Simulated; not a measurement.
# What CaSiSe3 (built on the sites of a database entry of CaSiO3) distorts into

Wanted: the energy along a soft mode of CaSiSe3 (built on the sites of a database entry of CaSiO3) and the structure at the end.

Program: an electronic-structure code. Level of theory: DFT PBEsol, scalar-relativistic, plane waves, PAW. Results are calculated unless marked as measured.

Most raw output is cut from this account.

The structure was built from a prototype and need not be the compound's stable phase.

## Step 1: Starting point

The structure is cubic, space group Pm-3m (No. 221). The conventional cell has a = 4.849 Å, b = 4.849 Å, c = 4.849 Å, α = 90.00°, β = 90.00°, γ = 90.00°. Ca has 12 Se at 3.43 Å nearest. Nearest to Si lie 6 Se at 2.42 Å. Nearest to Se lie 2 Si at 2.42 Å and 4 Ca at 3.43 Å. Farther neighbours and most contacts between anions are not listed.

## Step 2: Response at finite wavevector

The cell comes from relaxations at this level that are not shown. Stability and thermal properties need the whole zone. Linear response on a 2×2×2 q mesh gives force constants as far as a supercell of that size would.

Input file input.yaml:

```yaml
crystal:
  lattice:
    - [4.8490180453, 0.0, 0.0]
    - [0.0, 4.8490180453, 0.0]
    - [0.0, 0.0, 4.8490180453]
  atoms:
    - { symbol: Ca, position: [0.5, 0.5, 0.5] }
    - { symbol: Si, position: [0.0, 0.0, 0.0] }
    - { symbol: Se, position: [0.0, 0.5, 0.0] }
    - { symbol: Se, position: [0.0, 0.0, 0.5] }
    - { symbol: Se, position: [0.5, 0.0, 0.0] }
kpoints:
  mp_grid: { grid: [8, 8, 8] }
hamiltonian:
  xc: pbesol
scf:
  occupations: { method: methfessel_paxton, width: 0.2 }
output:
  eigenvalues: true
phonons:
  method: dfpt
  qmesh: [2, 2, 2]
  temperatures: { t_max: 1000, t_step: 50 }
  qpath:
    path:
      - [[0.0, 0.0, 0.0], [0.0, 0.5, 0.0], [0.5, 0.5, 0.0], [0.0, 0.0, 0.0], [0.5, 0.5, 0.5], [0.0, 0.5, 0.0]]
      - [[0.5, 0.5, 0.5], [0.5, 0.5, 0.0]]
    npoints: 10
```

The run is started by

```sh
> dft run input.yaml --threads 8 --pin off --max-ram 14336MiB --backend cpu --events-out ev --progress --plain --runs-dir out
```

Elapsed: 85 s, on 8 threads of Intel Xeon 6975P-C (Granite Rapids), shared host; peak memory 1.8 GiB; 10 min of CPU time.

This step gave:

```
volume per atom                                         : 22.80 Å³
gap on the k-mesh                                       : 0 eV
sum-rule residual before enforcement                    : 9.37e-6 eV/Å²
lowest frequency on the path                            : -103.3 cm⁻¹
point group                                             : m-3m
highest frequency on the path or at a solved wavevector : 324.8 cm⁻¹
highest optical mode at the zone centre (no LO-TO term) : 226.5 cm⁻¹
lowest optical zone-centre mode                         : -102.5 cm⁻¹
lowest mode on the q mesh (acoustic modes at Γ apart)   : -103.3 cm⁻¹
```

Frequencies (cm⁻¹) solved at each irreducible wavevector; negative means imaginary. Frequencies by wavevector, by row:

```tsv
q in reciprocal lattice units	star	mode 1	mode 2	mode 3	mode 4	mode 13	mode 14	mode 15
0 0 0	1	-102.5	-102.5	-102.5	-42.2	226.5	226.5	226.5
0 0 -0.5	3	-98.7	-84.7	-72.5	-72.5	222.6	222.6	282.7
0 -0.5 -0.5	3	-103.3	-103.3	-93.6	-59.8	214.6	306.4	306.4
-0.5 -0.5 -0.5	1	-100.5	-100.5	-100.5	-69.1	324.8	324.8	324.8
```

Interpolated from a 2×2×2 q mesh. The phonon branches at the labelled points (cm⁻¹):

```tsv
point	branch 1	branch 2	branch 3	branch 4	branch 12	branch 13	branch 14	branch 15
Γ	-102	-102	-102	-42	0	226	226	226
halfway	-92	-92	-82	-76	144	224	224	246
X	-99	-85	-72	-72	191	223	223	283
halfway	-100	-96	-85	-67	189	219	254	295
M	-103	-103	-94	-60	195	214	306	306
halfway	-94	-83	-82	-78	156	222	249	251
Γ	-102	-102	-102	-42	0	226	226	226
halfway	-91	-91	-88	-64	169	252	252	256
R	-100	-100	-100	-69	210	325	325	325
halfway	-99	-97	-88	-70	191	255	258	305
X	-99	-85	-72	-72	191	223	223	283
jump to R	-100	-100	-100	-69	210	325	325	325
halfway	-100	-100	-97	-66	201	260	316	316
M	-103	-103	-94	-60	195	214	306	306
```

Symmetry leaves 4 wavevectors to solve. The lowest mode among them, the acoustic zeros apart, lies at q = (0, -0.5, -0.5) and is imaginary, 103.3i cm⁻¹, so the energy falls along it.

## Step 3: The mode frozen in, largest atomic shift 0 Å

The mode followed lies at q = (0, -0.5, -0.5) with frequency 103.3i cm⁻¹ and is 2-fold degenerate, the softest among the wavevectors solved. At small amplitude the distorted cell has space group no. 51 by a symmetry search on the positions. The undistorted cell that holds it gives the zero of energy on the same k mesh.

System of this step: CaSiSe3 (built on the sites of a database entry of CaSiO3). The structure is cubic, space group Pm-3m (No. 221). Conventional cell: a = 4.849 Å, b = 4.849 Å, c = 4.849 Å, α = 90.00°, β = 90.00°, γ = 90.00°. Nearest to Ca lie 12 Se at 3.43 Å. Nearest to Si lie 6 Se at 2.42 Å. Se has 2 Si at 2.42 Å and 4 Ca at 3.43 Å nearest. Se has 2 Si at 2.42 Å and 4 Ca at 3.43 Å nearest. Farther neighbours and most contacts between anions are not listed.

Input file input.yaml:

```yaml
crystal:
  lattice:
    - [-4.8490180453, 0.0, 0.0]
    - [0.0, -4.8490180453, -4.8490180453]
    - [0.0, -4.8490180453, 4.8490180453]
  atoms:
    - { symbol: Ca, position: [0.5, 0.0, 0.5] }
    - { symbol: Ca, position: [0.5, 0.5, 0.0] }
    - { symbol: Si, position: [0.0, 0.5, 0.5] }
    - { symbol: Si, position: [0.0, 1.0, 0.0] }
    - { symbol: Se, position: [0.0, 0.25, 0.25] }
    - { symbol: Se, position: [0.0, 0.75, 0.75] }
    - { symbol: Se, position: [0.0, 0.25, 0.75] }
    - { symbol: Se, position: [0.0, 0.75, 0.25] }
    - { symbol: Se, position: [0.5, 0.5, 0.5] }
    - { symbol: Se, position: [0.5, 1.0, 1.0] }
kpoints:
  mp_grid: { grid: [8, 6, 6] }
hamiltonian:
  xc: pbesol
scf:
  occupations: { method: methfessel_paxton, width: 0.2 }
output:
  forces: true
  stress: true
  eigenvalues: true
```

It took 4.1 s on 8 threads; peak memory 1.4 GiB; 29 s of CPU time.

This step gave:

| Item | Value |
| --- | --- |
| pressure | -0.02450 GPa |
| energy from the undistorted cell | 0 meV/atom |

The run ends at a pressure of -0.02 GPa.

## Step 4: The mode frozen in, largest atomic shift 0.32 Å

The atoms are moved along the unstable eigenvector, the largest shift by 0.32 Å, with the cell fixed.

input.yaml, the sections that differ from step 3:

```yaml
crystal:
  lattice:
    - [-4.8490180453, 0.0, 0.0]
    - [0.0, -4.8490180453, -4.8490180453]
    - [0.0, -4.8490180453, 4.8490180453]
  atoms:
    - { symbol: Ca, position: [0.5, -0.0274096869, 0.5] }
    - { symbol: Ca, position: [0.5, 0.5274096869, 0.0] }
    - { symbol: Si, position: [0.0, 0.4914116966, 0.5] }
    - { symbol: Si, position: [0.0, 1.0085883034, 0.0] }
    - { symbol: Se, position: [0.0, 0.25, 0.25] }
    - { symbol: Se, position: [0.0, 0.75, 0.75] }
    - { symbol: Se, position: [0.0, 0.25, 0.75] }
    - { symbol: Se, position: [0.0, 0.75, 0.25] }
    - { symbol: Se, position: [0.5, 0.5466639158, 0.5] }
    - { symbol: Se, position: [0.5, 0.9533360842, 1.0] }
# kpoints, hamiltonian, scf, output: as in step 3
```

Elapsed: 6.2 s, on 8 threads; peak memory 1.7 GiB.

This step gave:

| Item | Value |
| --- | --- |
| pressure | 0.6013 GPa |
| energy from the undistorted cell | -12.84 meV/atom |

The energy, extrapolated to zero smearing, is -12.84 meV/atom against the undistorted cell.

The run ends at a pressure of 0.60 GPa, with forces up to 0.15 eV/Å.

## Step 5: Energy along the mode, all amplitudes (two of the runs are shown above)

An imaginary frequency means negative curvature, so the energy should fall and then rise again as anharmonic terms take over.

Numbers from this step:

- depth at the lowest point sampled: 12.84 meV/atom
- largest atomic shift at that point: 0.32 Å

Table of energy from the parent by largest atomic shift:

```tsv
largest atomic shift (Å)	energy from the parent (meV/atom)
0.000	0
0.040	-0.574
0.080	-2.17
0.140	-5.74
0.220	-10.7
0.320	-12.8
0.450	5.32
```

Displacement at unit largest shift by atom:

```tsv
atom	x (Å)	y (Å)	z (Å)	size
Ca1	0.000	0.415	0.415	0.587
Ca2	0.000	-0.415	-0.415	0.587
Si3	0.000	0.130	0.130	0.184
Si4	0.000	-0.130	-0.130	0.184
Se5	0.000	0.000	0.000	0.000
Se6	0.000	0.000	0.000	0.000
Se7	0.000	0.000	0.000	0.000
Se8	0.000	0.000	0.000	0.000
Se9	0.000	-0.707	-0.707	1.000
Se10	0.000	0.707	0.707	1.000
```

The lowest of the steps tried is at 0.32 Å, 12.8 meV/atom below the parent; the bottom of the well need not coincide with a step.

## Step 6: Relaxation from the frozen mode

Starting from the lowest point found, all atoms and the cell are let go, so that strain and other modes of the same symmetry can join in.

Changes to input.yaml since step 4:

```diff
@@ -26 +26,6 @@
   eigenvalues: true
+relax:
+  adjacent_minimum: "off"
+  f_tol: 0.002
+  max_steps: 120
+  cell: { stress_tol: 0.03 }
```

Run time: 54 s. Hardware: 8 threads; peak memory 1.8 GiB.

The steps of the relaxation:

```tsv
step	energy less that of the first step (eV)	largest force component (eV/Å)	pressure (GPa)	volume (Å³)
1	0.0000	0.1051	0.60	228.03
2	-0.0615	0.0374	0.12	229.37
3	-0.0798	0.0327	0.07	229.47
4	-0.0858	0.0135	-0.15	230.01
5	-0.0863	0.0083	0.06	229.21
6	-0.0864	0.0029	0.00	229.38
7	-0.0864	0.0008	0.00	229.40
8*	-0.0866	0.0008	0.00	229.40
```

Relaxation steps marked * repeat the geometry before them on a plane-wave basis chosen anew for their cell, so energy and pressure can jump there.

Forces are held to the 8 operations that the run works with; a distortion that breaks them can't arise in this run.

```tsv
cell as run	before	after	change
a (Å)	4.849	4.718	-2.7 %
b (Å)	6.858	7.061	+3.0 %
c (Å)	6.858	6.885	+0.4 %
volume (Å³/atom)	22.80	22.94	+0.6 %
```

The atoms that moved most (Å, as changes of fractional coordinates times the final cell):

```tsv
atom	dx	dy	dz	length
Se9	0.000	-0.107	-0.107	0.151
Se10	0.000	0.107	0.107	0.151
Ca1	0.000	-0.083	-0.083	0.117
Ca2	0.000	0.083	0.083	0.117
Si3	0.000	-0.004	-0.004	0.006
Si4	0.000	0.004	0.004	0.006
```

Final coordinates:

```cif
data_structure
_symmetry_space_group_name_H-M 'P 1'
_symmetry_Int_Tables_number 1
_cell_length_a 4.7183
_cell_length_b 7.0613
_cell_length_c 6.8853
_cell_angle_alpha 90.000
_cell_angle_beta 90.000
_cell_angle_gamma 90.000
_cell_volume 229.40
loop_
_atom_site_label
_atom_site_type_symbol
_atom_site_fract_x
_atom_site_fract_y
_atom_site_fract_z
_atom_site_occupancy
Ca1 Ca 0.50000 0.98922 0.50000 1
Ca2 Ca 0.50000 0.51078 0.00000 1
Si3 Si 0.00000 0.49224 0.50000 1
Si4 Si 0.00000 0.00776 0.00000 1
Se5 Se 0.00000 0.25000 0.25000 1
Se6 Se 0.00000 0.75000 0.75000 1
Se7 Se 0.00000 0.25000 0.75000 1
Se8 Se 0.00000 0.75000 0.25000 1
Se9 Se 0.50000 0.56805 0.50000 1
Se10 Se 0.50000 0.93195 0.00000 1
```

This step gave:

| Item | Value |
| --- | --- |
| pressure | -0.001789 GPa |
| volume per atom | 22.94 Å³ |

The distorted start has space group Pmma; the relaxation ends in Pmma.

## Step 7: Results

- unstable mode of the parent: q = (0, -0.5, -0.5), 103i cm⁻¹
- depth at the lowest point sampled: 12.8 meV/atom
- largest atomic shift at that point: 0.32 Å
- space group reached (within 0.01 Å): Pmma
- energy gained over the parent (first relaxation, on the mesh of the frozen mode): 21.7 meV/atom
- volume per atom, phase reached: 22.9 Å³

Along this mode the structure falls into Pmma, 21.7 meV/atom below the parent. At the parent's cell the well is 12.84 meV/atom deep on the steps tried, with its lowest point at a shift of 0.32 Å. Relaxing atoms and cell changes the gain by +8.87 meV/atom against the lowest step (energies at zero smearing). The modes of the phase reached were not computed on this path. Of the 6 patterns followed to their end from this parent, this one ends 208 meV/atom above the lowest, Amm2. Each path keeps the symmetry of its pattern, so a lower phase may lie along a pattern not tried. With no gap, or one that is small against the smearing, the frequencies hang on the k mesh and the smearing, most of all near Kohn anomalies. The starting cell was built on a prototype and not taken from a measurement, so the phase need not exist.

[Logs are printed without paths, hosts, clocks, repeated set-up lines and the standing remarks that a program may print on its own settings, such as how far it seeks lower states.]

[Hosts, paths, dates, database ids (printed as entryN), source tags and the programs' standing remarks are cut or masked in the printed files.]
